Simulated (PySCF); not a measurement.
Trifluoroiodomethane, SMILES FC(F)(F)I (CF3I), PBE0/def2-SVP optimised geometry. Atoms within 1.6 Å of the plane z = 0.0 Å (x, y, z in Å): F1 (-0.87, 0.92, 0.00), C2 (-0.45, -0.33, 0.00), F3 (0.87, -0.33, 0.00), F4 (-0.87, -0.92, 1.09).

Method: PBE0/def2-TZVP, def2 effective core potentials past Kr in PySCF. The core electrons that the potentials of I replace are not part of the density. Cells within 0.4 Å of a nucleus heavier than hydrogen are left out (blank, or x).

Map of the log10 of the electron density (e/bohr³), floored at −4 on the plane z = 0.0 Å:

```
|00000000000000000000000000000|
|00000000000000000000000000000|
|00000001122221100000000000000|
|00000122333332211000000000000|
|00001233444443321100000000000|
|00012344556555432100000000000|
|00123456677766543211000000000|
|00123467788877643321110000000|
|0023456799x997654332221100000|
|012345789xxx98754443332110000|
|012345789xxx98765555443210000|
|012345789xxx98766666554321000|
|01234567899988777777765432100|
|01233456788888778899876432100|
|01223456778xxx889xxx986542100|
|11233456678xxx899xxx987543100|
|12233456678xxx899xxx987543100|
|12234456678xxx889xxx986542100|
|12334456677887778899876432100|
|22334455667777667777765432100|
|22334455666666666666654321000|
|22334445556655555555443211000|
|22334444555554444444332210000|
|12233444444444333332221100000|
|12233344444443332221110000000|
|11223333443333222111000000000|
|11222333333332221100000000000|
|01122223333222211000000000000|
|00111222222221110000000000000|
```
Scale: ten equal steps from -4.00 (start of '0') to -0.073 (end of '9'), in the order '0123456789'; x runs from -3.00 to 3.00, y from -3.00 (bottom) to 3.00 (top).
